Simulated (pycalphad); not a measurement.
Source of the numbers: pycalphad with the COST 507 light-alloy database (1999); pressure 1 atm. These are 1990s assessments: newer ones move some temperatures and phases. Kinetics are ignored, which matters at the lower temperatures.

# Mo-1.44Ti (at.%): equilibrium cooling sequence

```tsv
T (K)	phases above	phases below
2886.0	liquid	bcc + liquid
2880.1	bcc + liquid	bcc
```

Changes were sought between steps of 50 K, so a narrower field can be missed.
